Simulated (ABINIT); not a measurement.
ABINIT run on LiH (Fm-3m, 2 atoms in the cell): self-consistent single point.

Method of the run: PBEsol, norm-conserving pseudopotentials (PseudoDojo nc-sr-04 PBEsol standard) (plane waves; ABINIT 10.0.3).

```
CELL_PARAMETERS angstrom
      0.00000     2.04277     2.04277
      2.04277     0.00000     2.04277
      2.04277     2.04277     0.00000
ATOMIC_POSITIONS crystal
  Li 0.00000 0.00000 0.00000
  H  0.50000 0.50000 0.50000
```

Reference input (self-consistent single point, DFT, PBE, plane waves, norm-conserving pseudopotentials (PseudoDojo nc-sr-05 PBE standard)): pseudos = [Li.upf, H.upf]; ecut = 1007 eV; ixc = 11; occopt = 1; ngkpt = 14 14 14; nshiftk = 1; shiftk = 0 0 0; potentials = PseudoDojo nc-sr-05 PBE standard; nband = 5; kptopt = 1; nstep = 80; tolvrs = 1e-12. This run's input differs from it in these lines:

```diff
@@ -1,2 +1,2 @@
-# LiH, PseudoDojo nc-sr-05 PBE standard
+# LiH, PseudoDojo nc-sr-04 PBEsol standard
 pp_dirpath "./"
@@ -17,3 +17,3 @@
 ecut 1007 eV
-ixc 11
+ixc -116133
 occopt 1
```

Its files differ too (potentials: PseudoDojo nc-sr-05 PBE standard → PseudoDojo nc-sr-04 PBEsol standard).

The program printed (abridged):

```
--- !BeginCycle
solver: {iscf: 7, nstep: 80, nline: 4, wfoptalg: 0, }
tolerances: {tolvrs: 1.00E-12, }
...

     iter   Etot(hartree)      deltaE(h)  residm     vres2
 ETOT  1  -7.7539684586643    -7.754E+00 2.901E-02 2.104E+01
 ETOT  2  -7.7603712613716    -6.403E-03 2.261E-04 2.971E-01
 ETOT  3  -7.7603845618528    -1.330E-05 9.147E-05 4.137E-03
 ETOT  4  -7.7603846773727    -1.155E-07 1.209E-04 5.786E-05
 ETOT  5  -7.7603846807099    -3.337E-09 6.369E-06 2.010E-08
 ETOT  6  -7.7603846807132    -3.364E-12 3.654E-05 5.482E-10
 ETOT  7  -7.7603846807131     1.608E-13 4.304E-07 4.432E-12
 ETOT  8  -7.7603846807130     1.066E-13 6.824E-06 4.291E-14
 At SCF step    8       vres2   =  4.29E-14 < tolvrs=  1.00E-12 =>converged.

 Cartesian components of stress tensor (hartree/bohr^3)
  sigma(1 1)=  8.81738712E-05  sigma(3 2)=  0.00000000E+00
  sigma(2 2)=  8.81738712E-05  sigma(3 1)=  0.00000000E+00
  sigma(3 3)=  8.81738712E-05  sigma(2 1)=  0.00000000E+00

 ----iterations are completed or convergence reached----

 reduced coordinates (array xred) for    2 atoms
       0.000000000000      0.000000000000      0.000000000000
       0.500000000000      0.500000000000      0.500000000000
 cartesian forces (eV/Angstrom) at end:
    1     -0.00000000000000    -0.00000000000000    -0.00000000000000
    2     -0.00000000000000    -0.00000000000000    -0.00000000000000
 frms,max,avg= 0.0000000E+00 0.0000000E+00   0.000E+00  0.000E+00  0.000E+00 e/A
   [... lines left out ...]
 Fermi (or HOMO) energy (hartree) =  -0.01072   Average Vxc (hartree)=  -0.30703
 Fermi (or HOMO) energy (eV) =  -0.29179   Average Vxc (eV)=  -8.35484
   [... lines left out ...]
total_energy        : -7.76038468071295E+00
total_energy_eV     : -2.11170806448144E+02
band_energy         : -3.42470418518524E+00
...

-Cartesian components of stress tensor (GPa)         [Pressure= -2.5942E+00 GPa]
- sigma(1 1)=  2.59416442E+00  sigma(3 2)=  0.00000000E+00
- sigma(2 2)=  2.59416442E+00  sigma(3 1)=  0.00000000E+00
- sigma(3 3)=  2.59416442E+00  sigma(2 1)=  0.00000000E+00

 Calculation completed.
```

The run converged in 8 iterations. Against the reference run the pressure goes from -1.95 to -2.59 GPa and the gap on the mesh goes from 3.028 to 2.799 eV.

The starting cell comes from a database of computed structures (which also holds hypothetical and non-ambient phases and stackings), without a prior relaxation at this level. Its lattice was rescaled by a random factor within 2.5 % of one.
